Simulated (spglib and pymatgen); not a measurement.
Sc5P12Ir19 in P-62m

Space group P-62m (No. 189); a = 12.5691 Å, b = 12.5691 Å, c = 3.8960 Å, α = 90.00°, β = 90.00°, γ = 120.00°

| atom | site | symmetry | x | y | z |
|---|---|---|---|---|---|
| Sc | 2c | -6.. | 0.3333 | 0.6667 | 0.0000 |
| Sc | 3g | m2m | 0.1788 | 0.1788 | 0.5000 |
| P | 3f | m2m | 0.0000 | 0.1765 | 0.0000 |
| P | 6k | m.. | 0.1711 | 0.4840 | 0.5000 |
| P | 3f | m2m | 0.0000 | 0.6471 | 0.0000 |
| Ir | 3f | m2m | 0.0000 | 0.4662 | 0.0000 |
| Ir | 6k | m.. | 0.1365 | 0.6410 | 0.5000 |
| Ir | 6j | m.. | 0.1809 | 0.3716 | 0.0000 |
| Ir | 3g | m2m | 0.7149 | 0.7149 | 0.5000 |
| Ir | 1a | -62m | 0.0000 | 0.0000 | 0.0000 |

Q: Expand the sites to the full conventional cell.

A: 36 atoms, in fractional coordinates:

| atom | x | y | z |
|---|---|---|---|
| Sc | 0.3333 | 0.6667 | 0.0000 |
| Sc | 0.6667 | 0.3333 | 0.0000 |
| Sc | 0.0000 | 0.8212 | 0.5000 |
| Sc | 0.1788 | 0.1788 | 0.5000 |
| Sc | 0.8212 | 0.0000 | 0.5000 |
| P | 0.0000 | 0.1765 | 0.0000 |
| P | 0.1765 | 0.0000 | 0.0000 |
| P | 0.8235 | 0.8235 | 0.0000 |
| P | 0.1711 | 0.4840 | 0.5000 |
| P | 0.3129 | 0.8289 | 0.5000 |
| P | 0.4840 | 0.1711 | 0.5000 |
| P | 0.5160 | 0.6871 | 0.5000 |
| P | 0.6871 | 0.5160 | 0.5000 |
| P | 0.8289 | 0.3129 | 0.5000 |
| P | 0.0000 | 0.6471 | 0.0000 |
| P | 0.3529 | 0.3529 | 0.0000 |
| P | 0.6471 | 0.0000 | 0.0000 |
| Ir | 0.0000 | 0.4662 | 0.0000 |
| Ir | 0.4662 | 0.0000 | 0.0000 |
| Ir | 0.5338 | 0.5338 | 0.0000 |
| Ir | 0.1365 | 0.6410 | 0.5000 |
| Ir | 0.3590 | 0.4955 | 0.5000 |
| Ir | 0.4955 | 0.3590 | 0.5000 |
| Ir | 0.5045 | 0.8635 | 0.5000 |
| Ir | 0.6410 | 0.1365 | 0.5000 |
| Ir | 0.8635 | 0.5045 | 0.5000 |
| Ir | 0.1809 | 0.3716 | 0.0000 |
| Ir | 0.1907 | 0.8191 | 0.0000 |
| Ir | 0.3716 | 0.1809 | 0.0000 |
| Ir | 0.6284 | 0.8093 | 0.0000 |
| Ir | 0.8093 | 0.6284 | 0.0000 |
| Ir | 0.8191 | 0.1907 | 0.0000 |
| Ir | 0.0000 | 0.2851 | 0.5000 |
| Ir | 0.2851 | 0.0000 | 0.5000 |
| Ir | 0.7149 | 0.7149 | 0.5000 |
| Ir | 0.0000 | 0.0000 | 0.0000 |

Coordinates from mp-1219419 of the Materials Project (computed, not measured). Worked out with spglib and pymatgen to 0.01 Å.
